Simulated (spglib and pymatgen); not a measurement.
RbBr$_{3}$ in I4/mmm

Space group I4/mmm (No. 139); a = 4.517 Å, b = 4.517 Å, c = 12.874 Å, α = 90.00°, β = 90.00°, γ = 90.00°

```json
[
 {"atom": "Rb", "site": "2a", "symmetry": "4/mmm", "x": "0.0000", "y": "0.0000", "z": "0.0000"},
 {"atom": "Br", "site": "4d", "symmetry": "-4m2", "x": "0.0000", "y": "0.5000", "z": "0.2500"},
 {"atom": "Br", "site": "2b", "symmetry": "4/mmm", "x": "0.0000", "y": "0.0000", "z": "0.5000"}
]
```

In the conventional cell, repeated periodically, the Rb atom at (0.0000, 0.0000, 0.0000) of the first cell is replaced by Sc; no atom relaxes.

### Question
Give the symmetry of the changed crystal and its independent sites.

### Answer
Tetragonal, point group 4/mmm (order 16, from 16), Pearson symbol tP8. Geometry alone; nothing is said of energy. Sites in one of the equivalent settings:

Space group P4/mmm (No. 123); a = b = 4.517 Å, c = 12.874 Å, α = β = γ = 90.00°

```tsv
atom	site	symmetry	x	y	z
Sc	1a	4/mmm	0.0000	0.0000	0.0000
Br	4i	2mm.	0.0000	0.5000	0.2500
Br	1c	4/mmm	0.5000	0.5000	0.0000
Rb	1d	4/mmm	0.5000	0.5000	0.5000
Br	1b	4/mmm	0.0000	0.0000	0.5000
```

Coordinates from mp-975411 of the Materials Project (computed, not measured). By spglib and pymatgen, symprec 0.01 Å.
